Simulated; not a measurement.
C4H11Ge, charge +1, singlet, at a GFN2-xTB geometry (a state made from the parent by changing its charge); PBE/STO-3G run with an electronic-structure code.

Here is a job for the program.
Input for the program:
```yaml
crystal:
  periodic: [false, false, false]
  atoms:
    - {symbol: C, position_ang: [-1.02702939, 1.11694909, -1.27117186]}
    - {symbol: C, position_ang: [-0.85888440, -0.09061558, -0.36669779]}
    - {symbol: C, position_ang: [-0.82800152, -1.39229470, -1.14064660]}
    - {symbol: C, position_ang: [-1.81361696, -0.08740690, 0.80745059]}
    - {symbol: Ge, position_ang: [1.10105706, 0.10855219, 0.48245816]}
    - {symbol: H, position_ang: [-2.00154188, 1.05328208, -1.75530298]}
    - {symbol: H, position_ang: [-0.99496567, 2.05101403, -0.70911768]}
    - {symbol: H, position_ang: [-0.26920108, 1.14102867, -2.05610305]}
    - {symbol: H, position_ang: [-0.71366321, -2.25287965, -0.48084348]}
    - {symbol: H, position_ang: [-1.76878895, -1.50543402, -1.67844491]}
    - {symbol: H, position_ang: [-0.02588732, -1.39774054, -1.88321167]}
    - {symbol: H, position_ang: [-1.66822110, -0.95779297, 1.44870377]}
    - {symbol: H, position_ang: [-1.71169510, 0.82161195, 1.40515435]}
    - {symbol: H, position_ang: [-2.83621088, -0.11747452, 0.43276903]}
    - {symbol: H, position_ang: [1.47959219, 0.68545858, 1.88359340]}
    - {symbol: H, position_ang: [2.44195085, -0.27453491, -0.21946383]}
basis:
  gaussian:
    orbitals: STO-3G
hamiltonian:
  xc: pbe
total_charge: 1
```

Question: Predict the main parts of the log of this run.

Answer: 
```
Functional definition: PBE
616 factors; integrals over basis functions are off by at most 3.8e-5 eV
mean field evaluation 1: about -59883.8551 eV, gradient 2.6e2 eV
mean field evaluation 2: about -59832.2894 eV, gradient 1.6e2 eV
mean field evaluation 4: about -60073.0078 eV, gradient 1.1e2 eV
mean field evaluation 8: about -60113.8427 eV, gradient 3.4e1 eV
mean field evaluation 16: about -60119.2232 eV, gradient 2.4e-2 eV
mean field -60119.22322712 eV, -2209.3407033237 hartree, gradient 4.9e-5 eV, S^2 0.000000; 0 other end points of the search recorded, 0 dependent functions left out
reference -60119.22325575 eV, -2209.3407043757 hartree; 33, 33 occupied and 16, 16 virtual orbitals, 616 factors
Total energy: -60119.22325575 eV, -2209.3407043757 hartree
```
